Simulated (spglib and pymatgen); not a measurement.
The cell below is in an arbitrary setting: basis, origin, orientation and order of atoms are not standard.

```
CELL_PARAMETERS angstrom
     -5.46418     0.00000     4.34151
      5.46418     0.00000     0.00000
     -8.19627     4.73212     4.34151
ATOMIC_POSITIONS crystal
  Mo 0.71320 0.65105 0.30115
  Mo 0.87986 0.81771 0.63448
  Ru 0.21265 0.65214 0.80169
  Ru 0.38041 0.31826 0.13393
  Ru 0.21265 0.15050 0.80169
  Ru 0.38041 0.81662 0.13393
  Ru 0.87877 0.31826 0.63557
  Ru 0.71429 0.15050 0.30005
```

Question: What is the symmetry of this crystal? Give space group, standard cell and sites.

Answer: Hexagonal, point group 6/mmm, Pearson symbol hP8; the primitive cell holds 8 atoms. Sites, in one of the equivalent choices of origin:

Space group P6₃/mmc (No. 194); a = b = 5.464 Å, c = 4.342 Å, α = β = 90.00°, γ = 120.00°

```csv
atom,site,symmetry,x,y,z
Mo,2d,-6m2,0.6667,0.3333,0.2500
Ru,6h,mm2,0.1661,0.3322,0.2500
```

Coordinates from mp-975834 of the Materials Project (computed, not measured). Analysis: spglib and pymatgen, 0.01 Å.
